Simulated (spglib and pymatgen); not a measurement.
**MgGa3: a form to analyse**

An unreduced description of a crystal follows.

```
CELL_PARAMETERS angstrom
      0.00000     4.12840     4.12840
      4.12840    -4.12840     0.00000
      4.12840     4.12840     0.00000
ATOMIC_POSITIONS crystal
  Ga 0.35488 0.79564 0.03219
  Ga 0.85488 0.79564 0.53219
  Ga 0.85488 0.29564 0.03219
  Ga 0.35488 0.29564 0.53219
  Ga 0.35488 0.29564 0.03219
  Ga 0.35488 0.79564 0.53219
  Mg 0.85488 0.79564 0.03219
  Mg 0.85488 0.29564 0.53219
```

### Question
What is the symmetry of this crystal? Give space group, standard cell and sites.

### Answer
Cubic, point group m-3m, Pearson symbol cP4, Cu3Au type structure; the primitive cell holds 4 atoms. Sites, in one of the equivalent choices of origin:

Space group Pm-3m (No. 221); a = b = c = 4.1284 Å, α = β = γ = 90.00°

| atom | site | symmetry | x | y | z |
|---|---|---|---|---|---|
| Mg | 1a | m-3m | 0.0000 | 0.0000 | 0.0000 |
| Ga | 3c | 4/mm.m | 0.0000 | 0.5000 | 0.5000 |

Structure: Materials Project mp-1094969, relaxed with DFT. By spglib and pymatgen, symprec 0.01 Å.
